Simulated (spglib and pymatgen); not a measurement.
The cell below is in an arbitrary setting: basis, origin, orientation and order of atoms are not standard.

```
CELL_PARAMETERS angstrom
     -2.79287     1.61246     5.46886
      0.00000     3.22493    -5.46886
     -5.58574     0.00000     0.00000
ATOMIC_POSITIONS crystal
  Ca 0.13537 0.96196 0.07173
  Co 0.13537 0.46196 0.07173
  Co 0.63537 0.96196 0.07173
  Co 0.13537 0.46196 0.57173
  Co 0.63537 0.96196 0.57173
  O  0.68204 0.18787 0.79840
  O  0.18279 0.68863 0.29764
  O  0.58871 0.73605 0.34506
  O  0.08795 0.23529 0.34506
  O  0.58176 0.73876 0.84854
  O  0.68898 0.18515 0.29493
  O  0.08795 0.23529 0.84582
  O  0.18279 0.68863 0.79840
```

**Question.** What is the symmetry of this crystal? Give space group, standard cell and sites.

**Answer.** Trigonal, point group -3m, Pearson symbol hR13; the primitive cell holds 13 atoms. Sites, in one of the equivalent choices of origin:

Space group R-3m, hexagonal axes (No. 166); a = 5.5857 Å, b = 5.5857 Å, c = 16.4066 Å, α = 90.00°, β = 90.00°, γ = 120.00°

```tsv
atom	site	symmetry	x	y	z
Ca	3b	-3m	0.0000	0.0000	0.5000
Co	9e	.2/m	0.0000	0.5000	0.0000
Co	3a	-3m	0.0000	0.0000	0.0000
O	18h	.m	0.1669	0.3338	0.0597
O	6c	3m	0.0000	0.0000	0.2768
```

The structure is the DFT-relaxed one (GGA, GGA+U or r2SCAN) of Materials Project entry mp-1385949. Analysis: spglib and pymatgen, 0.01 Å.
